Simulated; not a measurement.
C2H4, SMILES `[CH]C` (lower triplet) (charge 0, multiplicity 3). This triplet lies 0.19 eV below the relaxed singlet at the level frozen-core CCSD(T)/cc-pVTZ // B3LYP-D3(BJ)/def2-TZVP.

These are CAM-B3LYP/cc-pVTZ // B3LYP-D3(BJ)/def2-TZVP values and carry that method's errors.

Input for the program:
```yaml
crystal:
  periodic: [false, false, false]
  atoms:
    - { symbol: C, position_ang: [0.964408, -0.259375, 0.347721] }
    - { symbol: C, position_ang: [-0.426238, 0.038354, 0.019118] }
    - { symbol: H, position_ang: [1.908925, -0.137745, -0.162767] }
    - { symbol: H, position_ang: [-1.093465, -0.24934, 0.837451] }
    - { symbol: H, position_ang: [-0.765384, -0.502042, -0.876367] }
    - { symbol: H, position_ang: [-0.588244, 1.110148, -0.165156] }
basis:
  gaussian: { orbitals: cc-pVTZ }
hamiltonian:
  xc: cam_b3lyp
magnetization:
  spin_polarized: true
  initial_magnetization: 2
```

Output:

```
Functional definition: CAM-B3LYP
568 factors; their error is unknown
162 factors; integrals over basis functions are off by at most 1.4e-5 eV
mean field evaluation 1: about -2131.8950 eV, gradient 2.5e1 eV
mean field evaluation 2: about -2132.9154 eV, gradient 2.0e1 eV
mean field evaluation 4: about -2134.8462 eV, gradient 5.8e-1 eV
mean field evaluation 8: about -2134.8415 eV, gradient 1.6e-1 eV
mean field evaluation 16: about -2134.8416 eV, gradient 5.4e-5 eV
mean field -2134.84162258 eV, -78.4539825821 hartree, gradient 5.4e-5 eV, S^2 2.006506; 0 other end points of the search recorded, 0 dependent functions left out
reference -2134.84171732 eV, -78.4539860640 hartree; 9, 7 occupied and 107, 109 virtual orbitals, 568 factors
Total energy: -2134.84171732 eV, -78.4539860640 hartree
```
